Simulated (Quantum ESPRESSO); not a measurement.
Field gradients of Rb₃TlBr₆ from PBE PAW (JTH datasets; density from pw.x of a modified build of Quantum ESPRESSO, gradients reconstructed from it by a script). The input of pw.x:

```
&CONTROL
  calculation = 'scf'
  prefix = 'x'
  pseudo_dir = './pseudo'
  outdir = './out'
  tprnfor = .true.
/
&SYSTEM
  ibrav = 0
  nat = 10
  ntyp = 3
  ecutwfc = 40
  ecutrho = 160
  occupations = 'fixed'
  nbnd = 45
/
&ELECTRONS
  conv_thr = 1e-11
/
ATOMIC_SPECIES
Rb 85.468 Rb.GGA_PBE-JTH.UPF
Tl 204.380 Tl.GGA_PBE-JTH.UPF
Br 79.904 Br.GGA_PBE-JTH.UPF
CELL_PARAMETERS angstrom
    0.000000000000     5.935745000000     5.935745000000
    5.935745000000     0.000000000000     5.935745000000
    5.935745000000     5.935745000000     0.000000000000
ATOMIC_POSITIONS crystal
Rb     0.750000000000     0.750000000000     0.750000000000
Rb     0.250000000000     0.250000000000     0.250000000000
Rb     0.500000000000     0.500000000000     0.500000000000
Tl     0.000000000000     0.000000000000    -0.000000000000
Br     0.768780000000     0.231220000000     0.231220000000
Br     0.231220000000     0.768780000000     0.768780000000
Br     0.231220000000     0.768780000000     0.231220000000
Br     0.768780000000     0.231220000000     0.768780000000
Br     0.231220000000     0.231220000000     0.768780000000
Br     0.768780000000     0.768780000000     0.231220000000
K_POINTS automatic
4 4 4 0 0 0
```
The geometry is a computed Materials Project entry, not a measured one. It is Rb3TlBr6 in Fm-3m; whether this form has been observed was not checked. Stability against distortions was not tested.

Vzz is the sum of three terms, each taken along its main axis: the smooth valence density, the ions (nucleus and frozen core) with the augmentation charges of all other spheres, and the all-electron minus smooth density in the atom's own sphere. The split hangs on the datasets.  Cores are frozen. Against all-electron runs on small test molecules, this scheme's |Vzz| missed by −5 % on Br.

```json
[
 {"site": "Br (atoms 5, 6, 7, 8, 9, 10)", "smooth valence density": "-0.083", "ions and other spheres": "0.155", "own sphere": "?", "Vzz (a.u.)": "?"}
]
```

Problem. Complete the blanks.

Solution. 
- Br (atoms 5, 6, 7, 8, 9, 10), own sphere: 2.660
- Br (atoms 5, 6, 7, 8, 9, 10), Vzz (a.u.): 2.731
